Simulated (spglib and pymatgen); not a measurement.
Data:

```xyz
24
Lattice="6.3495 -5.3456 0.0000 6.3495 5.3456 0.0000 0.0000 0.0000 8.1330" Properties=species:S:1:pos:R:3 pbc="T T T"
Li     3.1748    -1.6455     6.0997
Li     9.5243     1.6455     2.0332
Li     3.1748     1.6455     2.0332
Li     9.5243    -1.6455     6.0997
Li     8.3386     0.0000     4.0665
Li     4.3605     0.0000     4.0665
Li    10.7100     0.0000     0.0000
Li     1.9890     0.0000     0.0000
Li     6.3495    -1.9353     3.1974
Li     6.3495     1.9353     4.9356
Li     6.3495    -3.4103     7.2639
Li     6.3495     3.4103     0.8691
Tl     4.5498    -3.7822     4.7927
Tl     8.1492     3.7822     3.3403
Tl     8.1492    -1.5635     0.7262
Tl     4.5498     1.5635     7.4068
Tl     4.5498     3.7822     3.3403
Tl     8.1492    -3.7822     4.7927
Tl     8.1492     1.5635     7.4068
Tl     4.5498    -1.5635     0.7262
Tl     6.3495     4.4871     6.1794
Tl     6.3495    -4.4871     1.9536
Tl     6.3495     0.8585     2.1129
Tl     6.3495    -0.8585     6.0201
```

**Question.** Reduce this cell to its standard setting and name the space group.

**Answer.** Orthorhombic, point group mmm, Pearson symbol oS48; the primitive cell holds 24 atoms. Sites, in one of the equivalent choices of origin:

Space group Cmce (No. 64); a = 12.699 Å, b = 10.691 Å, c = 8.133 Å, α = 90.00°, β = 90.00°, γ = 90.00°

```
atom  site  symmetry       x       y       z
----  ----  --------  ------  ------  ------
Li      8e       .2.  0.2500  0.1539  0.2500
Li      8d       2..  0.1566  0.0000  0.0000
Li      8f       m..  0.0000  0.3190  0.3931
Tl     16g         1  0.1417  0.3538  0.0893
Tl      8f       m..  0.0000  0.0803  0.2402
```

Coordinates from mp-1191883 of the Materials Project (computed, not measured). Worked out with spglib and pymatgen to 0.01 Å.
